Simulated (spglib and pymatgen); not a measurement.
Space group Pbcm (No. 57); a = 8.1548 Å, b = 5.7659 Å, c = 11.5318 Å, α = β = γ = 90.00°

```json
[
 {"atom": "Rb", "site": "4c", "symmetry": "2..", "x": "0.1252", "y": "0.7500", "z": "0.0000"},
 {"atom": "Rb", "site": "4d", "symmetry": "..m", "x": "0.6250", "y": "0.2613", "z": "0.2500"},
 {"atom": "Cr", "site": "4c", "symmetry": "2..", "x": "0.3749", "y": "0.2500", "z": "0.0000"},
 {"atom": "Cr", "site": "4d", "symmetry": "..m", "x": "0.1250", "y": "0.2584", "z": "0.2500"},
 {"atom": "N", "site": "4d", "symmetry": "..m", "x": "0.0061", "y": "0.5146", "z": "0.2500"},
 {"atom": "N", "site": "8e", "symmetry": "1", "x": "0.2498", "y": "0.2518", "z": "0.1250"},
 {"atom": "N", "site": "4b", "symmetry": "-1", "x": "0.5000", "y": "0.5000", "z": "0.5000"}
]
```

List the spots of the zero-order Laue zone for the beam along [010].

one of each Friedel pair, out to 0.69 1/Å (kinematic intensities, thin crystal, no double diffraction; above 0.5 % of the strongest):

```csv
hkl,g (1/Å),d (Å),I (%)
004,0.347,2.883,100
302,0.407,2.459,6.3
3 0 -2,0.407,2.459,6.3
204,0.425,2.354,9.7
2 0 -4,0.425,2.354,9.7
400,0.491,2.039,23
404,0.601,1.665,38
4 0 -4,0.601,1.665,38
502,0.637,1.569,2.4
5 0 -2,0.637,1.569,2.4
306,0.637,1.569,2.5
3 0 -6,0.637,1.569,2.5
008,0.694,1.441,51
```

Coordinates from mp-1029828 of the Materials Project (computed, not measured). By spglib and pymatgen, symprec 0.01 Å.
